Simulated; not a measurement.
Computed with r2SCAN-D4/def2-TZVP run with an electronic-structure code. No frequencies were computed at this level.

Input for the program:
```yaml
crystal:
  periodic: [false, false, false]
  atoms:
    - { symbol: Al, position_ang: [-0.000625, 0.563284, -0.000001] }
    - { symbol: H, position_ang: [1.335095, -0.280165, -0.000004] }
    - { symbol: H, position_ang: [-1.33447, -0.283118, 0.000005] }
basis:
  gaussian: { orbitals: def2-tzvp }
hamiltonian:
  xc: r2scan
  dispersion: d4
relax:
  max_steps: 150
magnetization:
  spin_polarized: true
  initial_magnetization: 1
```

Output:

```
Functional definition: r2SCAN
347 factors; their error is unknown
mean field evaluation 1: about -6626.1009 eV, gradient 9.2e0 eV
mean field evaluation 2: about -6626.5760 eV, gradient 5.5e0 eV
mean field evaluation 4: about -6626.8738 eV, gradient 1.8e-1 eV
mean field evaluation 8: about -6626.8696 eV, gradient 1.4e-3 eV
mean field -6626.86962913 eV, -243.5329670169 hartree, gradient 5.0e-5 eV, S^2 0.752687; 0 other end points of the search recorded, 0 dependent functions left out
reference -6626.86964339 eV, -243.5329675410 hartree; 8, 7 occupied and 41, 42 virtual orbitals, 347 factors
relax step   1: F+E_penalty+E_count = -6626.87440884 eV  Δ(F+E_penalty+E_count) = +0.000e0 eV  max|allowed force component| = 2.820e-1 eV/Å  Δτ_max = 0.0000 Å  (27 SCF iters, accepted)
these checks for a lower state are left out or cut short: starts, cluster_reference, orbital_swaps, neighbouring_geometries, increment
347 factors; their error is unknown
mean field evaluation 16: about -6626.8777 eV, gradient 2.2e-2 eV
mean field -6626.87772918 eV, -243.5332646885 hartree, gradient 2.3e-5 eV, S^2 0.752734; 0 other end points of the search recorded, 0 dependent functions left out
reference -6626.87774347 eV, -243.5332652134 hartree; 8, 7 occupied and 41, 42 virtual orbitals, 347 factors
relax step   2: F+E_penalty+E_count = -6626.88250569 eV  Δ(F+E_penalty+E_count) = -8.097e-3 eV  max|allowed force component| = 9.996e-2 eV/Å  Δτ_max = 0.0457 Å  (30 SCF iters, accepted)
these checks for a lower state are left out or cut short: starts, cluster_reference, orbital_swaps, neighbouring_geometries, increment
347 factors; their error is unknown
mean field -6626.87853595 eV, -243.5332943366 hartree, gradient 2.3e-5 eV, S^2 0.752769; 0 other end points of the search recorded, 0 dependent functions left out
reference -6626.87855022 eV, -243.5332948610 hartree; 8, 7 occupied and 41, 42 virtual orbitals, 347 factors
relax step   3: F+E_penalty+E_count = -6626.88331433 eV  Δ(F+E_penalty+E_count) = -8.086e-4 eV  max|allowed force component| = 6.629e-3 eV/Å  Δτ_max = 0.0114 Å  (31 SCF iters, accepted)
347 factors; their error is unknown
mean field evaluation 32: about -6626.1378 eV, gradient 9.0e0 eV
mean field -6626.87853595 eV, -243.5332943366 hartree, gradient 2.3e-5 eV, S^2 0.752769; 1 other end points of the search recorded, 0 dependent functions left out
reference -6626.87855022 eV, -243.5332948610 hartree; 8, 7 occupied and 41, 42 virtual orbitals, 347 factors
Total energy: -6626.88332860 eV, -243.5334704630 hartree
Atom 0 at    -0.000610     0.549663    -0.000001 Å, force    -0.000007     0.006629    -0.000000 eV/Å
Atom 1 at     1.372142    -0.273314    -0.000004 Å, force     0.004461    -0.003310    -0.000000 eV/Å
Atom 2 at    -1.371531    -0.276348     0.000005 Å, force    -0.004453    -0.003319     0.000000 eV/Å
Dipole moment:    -0.000107     0.096337    -0.000000 e Å
```

Cost: roughly 2.9 core-seconds.
